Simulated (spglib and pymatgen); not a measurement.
Total pair distribution g(r) of the ideal crystal, all pairs weighted alike, broadened by a Gaussian of σ = 0.08 Å:

```
r (Å) | g(r)
      2.6 |  0.00
      2.7 |  0.04
      2.8 | ### 0.44
      2.9 | ############## 1.98
      3.0 | ############################## 4.31
      3.1 | ########################## 3.72
      3.2 | ############# 1.87
      3.3 | ########## 1.38
      3.4 | ###### 0.90
      3.5 | ################### 2.79
      3.6 | ######################## 3.41
      3.7 | ######## 1.12
      3.8 | # 0.10
      3.9 |  0.07
      4.0 | ## 0.23
      4.1 | # 0.18
      4.2 | ## 0.33
      4.3 | ###### 0.83
      4.4 | ### 0.49
      4.5 | ### 0.42
      4.6 | ####### 1.07
      4.7 | ###### 0.80
      4.8 | ####### 1.01
      4.9 | ######## 1.21
      5.0 | ## 0.33
      5.1 | # 0.14
      5.2 | ### 0.50
      5.3 | #### 0.55
      5.4 | ### 0.44
      5.5 | ###### 0.82
      5.6 | ########## 1.40
      5.7 | ####### 0.94
      5.8 | ######### 1.33
      5.9 | ################## 2.55
      6.0 | #################### 2.87
```

### Question
To which candidate does the pair distribution belong?
(A) Yb2PbAu2, P4/mbm (No. 127), a = b = 8.2482 Å, c = 3.6107 Å, α = β = γ = 90.00°
(B) Yb(SiAu)2, I4/mmm (No. 139), a = b = 4.3682 Å, c = 10.0106 Å, α = β = γ = 90.00°
(C) YbCu4Au, F-43m (No. 216), a = b = c = 7.0665 Å, α = β = γ = 90.00°
(D) YbSiAu, Imm2 (No. 44), a = 4.4632 Å, b = 7.0212 Å, c = 7.6520 Å, α = β = γ = 90.00°

### Answer
A, Yb2PbAu2, P4/mbm (No. 127), a = b = 8.2482 Å, c = 3.6107 Å, α = β = γ = 90.00°

Other candidates: Yb(SiAu)2, DFT-relaxed, Materials Project mp-16251; YbCu4Au, DFT-relaxed, Materials Project mp-1077165; YbSiAu, DFT-relaxed, Materials Project mp-10443.

Structure: Materials Project mp-1205295, relaxed with DFT. (spglib and pymatgen; tolerance 0.01 Å.)
